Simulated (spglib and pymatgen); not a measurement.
```yaml
crystal:
  lattice:
    - [-2.07851, 4.22319, 7.90889]
    - [2.07851, -4.22319, 7.90889]
    - [2.07851, 4.22319, -7.90889]
  atoms:
    - { symbol: Dy, position: [0.79539, 0.29539, 0.50000] }
    - { symbol: Dy, position: [0.20461, 0.70461, 0.50000] }
    - { symbol: Dy, position: [0.23956, 0.50000, 0.73956] }
    - { symbol: Dy, position: [0.76044, 0.50000, 0.26044] }
    - { symbol: Ni, position: [0.10214, 0.85144, 0.25070] }
    - { symbol: Ni, position: [0.89786, 0.14856, 0.74930] }
    - { symbol: Ni, position: [0.60074, 0.85144, 0.74930] }
    - { symbol: Ni, position: [0.39926, 0.14856, 0.25070] }
    - { symbol: Ge, position: [0.46251, 0.30452, 0.15799] }
    - { symbol: Ge, position: [0.53749, 0.69548, 0.84201] }
    - { symbol: Ge, position: [0.14653, 0.30452, 0.84201] }
    - { symbol: Ge, position: [0.85347, 0.69548, 0.15799] }
    - { symbol: Ge, position: [0.42049, 0.92049, 0.50000] }
    - { symbol: Ge, position: [0.57951, 0.07951, 0.50000] }
    - { symbol: Ge, position: [0.07715, 0.07715, 0.00000] }
    - { symbol: Ge, position: [0.92285, 0.92285, 0.00000] }
```

### Question
Give the reciprocal lattice vectors (with 2π) and the volume of the Brillouin zone.

### Answer
rows in 1/Å:
```
0.0000  0.7439  0.3972
1.5115  0.0000  0.3972
1.5115  0.7439  0.0000
```

Zone volume 0.8932 Å⁻³.

### Question
How many irreducible k-points remain of a Γ-centred 10×10×10 mesh, with time reversal?

### Answer
171 of 1000.

### Question
Which high-symmetry points and path would a band plot use?

### Answer
One answer among several that fit: the path of Hinuma et al. (seekpath, lattice type oI1): Γ–X, X–F_2, Σ_0–Γ, Γ–Y_0, U_0–X, Γ–R, R–W, W–S, S–Γ, Γ–T, T–W.

| point | k1 | k2 | k3 |
|---|---|---|---|
| Γ | 0.0000 | 0.0000 | 0.0000 |
| X | 0.5000 | 0.5000 | -0.5000 |
| F_2 | 0.2673 | 0.7327 | -0.2673 |
| Σ_0 | -0.2673 | 0.2673 | 0.2673 |
| Y_0 | 0.3213 | -0.3213 | 0.3213 |
| U_0 | 0.6787 | 0.3213 | -0.3213 |
| R | 0.0000 | 0.5000 | 0.0000 |
| W | 0.2500 | 0.2500 | 0.2500 |
| S | 0.5000 | 0.0000 | 0.0000 |
| T | 0.0000 | 0.0000 | 0.5000 |

Coordinates from mp-638084 of the Materials Project (computed, not measured). (spglib and pymatgen; tolerance 0.01 Å.)
